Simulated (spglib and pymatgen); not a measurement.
An unreduced description of a crystal follows.

```cif
data_As4Er2Ni8
_chemical_formula_sum 'As4 Er2 Ni8'
_space_group_name_H-M_alt 'P 1'
_space_group_IT_number 1
_cell_length_a 8.08263
_cell_length_b 3.72570
_cell_length_c 10.80634
_cell_angle_alpha 69.832
_cell_angle_beta 115.474
_cell_angle_gamma 62.551
loop_
_space_group_symop_operation_xyz
  'x, y, z'
loop_
_atom_site_label
_atom_site_type_symbol
_atom_site_fract_x
_atom_site_fract_y
_atom_site_fract_z
_atom_site_occupancy
As1 As 0.49311 0.98788 0.30586 1
As2 As 0.49311 0.55134 0.74240 1
As3 As 0.92965 0.11480 0.24240 1
As4 As 0.05657 0.42442 0.80586 1
Er1 Er 0.49311 0.26961 0.02413 1
Er2 Er 0.49311 0.26961 0.52413 1
Ni1 Ni 0.06013 0.29035 0.43637 1
Ni2 Ni 0.92609 0.24887 0.61189 1
Ni3 Ni 0.75057 0.59991 0.93637 1
Ni4 Ni 0.92609 0.99141 0.86935 1
Ni5 Ni 0.23565 0.37229 0.67891 1
Ni6 Ni 0.06013 0.54781 0.17891 1
Ni7 Ni 0.23565 0.93931 0.11189 1
Ni8 Ni 0.75057 0.16693 0.36935 1
```

Task: Determine the space group and list the independent atoms.

Result: Tetragonal, point group 4/mmm, Pearson symbol tP14; the primitive cell holds 14 atoms. Sites, in one of the equivalent choices of origin:

Space group P4₂/mnm (No. 136); a = b = 7.1727 Å, c = 3.7257 Å, α = β = γ = 90.00°

```csv
atom,site,symmetry,x,y,z
Er,2b,m.mm,0.0000,0.0000,0.5000
Ni,8i,m..,0.0878,0.3452,0.0000
As,4g,m.2m,0.2817,0.2817,0.5000
```

Structure: Materials Project mp-510482, relaxed with DFT. Analysis: spglib and pymatgen, 0.01 Å.
